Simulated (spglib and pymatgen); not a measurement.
**FeP$_{2}$ in Pnnm**

Space group Pnnm (No. 58); a = 4.918 Å, b = 5.627 Å, c = 2.715 Å, α = β = γ = 90.00°

| atom | site | symmetry | x | y | z |
|---|---|---|---|---|---|
| Fe | 2a | ..2/m | 0.0000 | 0.0000 | 0.0000 |
| P | 4g | ..m | 0.1710 | 0.3694 | 0.0000 |

Problem. How many optical modes are there at Γ, of which symmetry, and which show in IR and Raman spectra?

Solution. Point group mmm, 6 atoms in the primitive cell, 18 modes. Γ = 2Ag + 2B1g + B2g + B3g + 2Au + 2B1u + 4B2u + 4B3u. Acoustic: B1u + B2u + B3u. IR active: B1u + 3B2u + 3B3u. Raman active: 2Ag + 2B1g + B2g + B3g. Silent: 2Au. (Labels as in phonopy's character tables, standard setting.)

Problem. State what symmetry allows for the dielectric, piezoelectric and elastic tensors.

Solution. 
| Quantity | Value |
|---|---|
| Point group | mmm |
| Centre of inversion | yes |
| Chiral (Sohncke) group | no |
| Spontaneous polarisation | forbidden |
| Dielectric tensor | 3 independent; non-zero ε11, ε22, ε33 |
| Piezoelectric tensor | all zero |
| Elastic tensor | 9 independent; non-zero C11, C12, C13, C22, C23, C33, C44, C55, C66 |

(Cartesian frame: a along x, b in the xy plane; Voigt indices.)

Coordinates from mp-20027 of the Materials Project (computed, not measured). (spglib and pymatgen; tolerance 0.01 Å.)
